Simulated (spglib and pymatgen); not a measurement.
**SmAsO4 in I4₁/a**

Space group I4₁/a, origin choice 1 (No. 88); a = b = 5.0671 Å, c = 11.4234 Å, α = β = γ = 90.00°

| atom | site | symmetry | x | y | z |
|---|---|---|---|---|---|
| Sm | 4a | -4.. | 0.0000 | 0.0000 | 0.0000 |
| As | 4b | -4.. | 0.0000 | 0.0000 | 0.5000 |
| O | 16f | 1 | 0.2514 | 0.3586 | 0.0785 |

All As atoms are moved by 0.15 Å along [110], the rest is kept.

Task: Which space group has the crystal after this change?

Result: Monoclinic, point group m (order 2, from 8), Pearson symbol mS24. Geometry alone; nothing is said of energy. Sites in one of the equivalent settings:

Space group Cc (No. 9); a = 7.1659 Å, b = 11.4234 Å, c = 5.0671 Å, α = γ = 90.00°, β = 135.00°

| atom | site | symmetry | x | y | z |
|---|---|---|---|---|---|
| Sm | 4a | 1 | 0.1250 | 0.1250 | 0.5000 |
| As | 4a | 1 | 0.1041 | 0.3750 | 0.0000 |
| O | 4a | 1 | 0.3736 | 0.4535 | 0.3900 |
| O | 4a | 1 | 0.4836 | 0.2035 | 0.6072 |
| O | 4a | 1 | 0.3764 | 0.0465 | 0.1100 |
| O | 4a | 1 | 0.2664 | 0.7035 | 0.3928 |

Structure: Materials Project mp-13530, relaxed with DFT. By spglib and pymatgen, symprec 0.01 Å.
